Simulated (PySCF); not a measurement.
Gas-phase reaction: ZrO₂ + 2 HCl = ZrCl₂(OH)₂

Energies from PySCF, thermal terms from the rigid-rotor harmonic-oscillator model, ideal gas at 1 bar. S°(298 K) at PBE0/def2-TZVP differs from the NASA 1993 table for ZrO₂ (-6 J/mol/K); whether the harmonic model or the table's entry is off was not settled. † marks an energy on the PBE0/def2-TZVP geometry and frequencies. MP2 and CCSD(T) freeze the core. All species are closed-shell singlets. Zr: scalar-relativistic def2 core potential, no spin-orbit coupling. ZrCl₂(OH)₂: computed as isolated molecules; such fragments, hydroxides, amides, oligomers or adducts are transient or little studied in the gas. MP2 isn't extrapolated to the basis-set limit; its ΔH°(298 K) is -647.7 kJ in def2-SVP and -629.8 kJ in def2-TZVPP. CCSD(T) isn't extrapolated to the basis-set limit; its ΔH°(298 K) is -688.3 kJ in def2-SVP and -670.4 kJ in def2-TZVPP. The harmonic model lacks anharmonicity and excited electronic states, which grow with temperature; levels with a mode under 35 cm⁻¹ are left out. Soft modes under 120 cm⁻¹ make the harmonic entropy rough for ZrCl₂(OH)₂. Warning, large T1 diagnostic: ZrO₂ (CCSD(T)/def2-SVP†).

ΔH° and ΔS° at 298 K: CCSD(T)/def2-SVP† -688 kJ, -250 J/K; MP2/def2-TZVPP† -630 kJ, -250 J/K; PBE0/def2-QZVP† -671 kJ, -250 J/K; r2SCAN/def2-TZVP† -672 kJ, -250 J/K.

Problem. With the heat capacities included, give log10 K (1 bar) at 1000, 1200, 1600, 2000, 2500 K from CCSD(T)/def2-SVP†, MP2/def2-TZVPP†, PBE0/def2-QZVP†, r2SCAN/def2-TZVP†.

Solution. 
```csv
T (K),CCSD(T)/def2-SVP†,MP2/def2-TZVPP†,PBE0/def2-QZVP†,r2SCAN/def2-TZVP†
1000,23.5,20.5,22.6,22.7
1200,17.7,15.1,16.9,17.0
1600,10.5,8.5,9.9,9.9
2000,6.2,4.7,5.7,5.8
2500,2.8,1.6,2.4,2.5
```
